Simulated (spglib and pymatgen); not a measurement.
**ZrNb3C4 in R-3m**

```cif
data_C12Nb9Zr3
_chemical_formula_sum 'Zr3 Nb9 C12'
_space_group_name_H-M_alt 'R-3m :H'
_space_group_IT_number 166
_space_group_name_Hall '-R 3 2"'
_cell_length_a 3.21883
_cell_length_b 3.21883
_cell_length_c 31.65011
_cell_angle_alpha 90.000
_cell_angle_beta 90.000
_cell_angle_gamma 120.000
loop_
_atom_site_label
_atom_site_type_symbol
_atom_site_symmetry_multiplicity
_atom_site_Wyckoff_symbol
_atom_site_fract_x
_atom_site_fract_y
_atom_site_fract_z
_atom_site_occupancy
Zr1 Zr 3 a 0.00000 0.00000 0.00000 1
Nb1 Nb 6 c 0.00000 0.00000 0.24827 1
Nb2 Nb 3 b 0.00000 0.00000 0.50000 1
C1 C 6 c 0.00000 0.00000 0.37771 1
C2 C 6 c 0.00000 0.00000 0.12577 1
```

**Question.** Decompose the zone-centre vibrations into irreducible representations and say which are IR or Raman active.

**Answer.** Point group -3m, 8 atoms in the primitive cell, 24 modes. Γ = 3A1g + 3Eg + 5A2u + 5Eu. Acoustic: A2u + Eu. IR active: 4A2u + 4Eu. Raman active: 3A1g + 3Eg. Silent: none. (Labels as in phonopy's character tables, standard setting.)

Structure: Materials Project mp-1215233, relaxed with DFT. By spglib and pymatgen, symprec 0.01 Å.
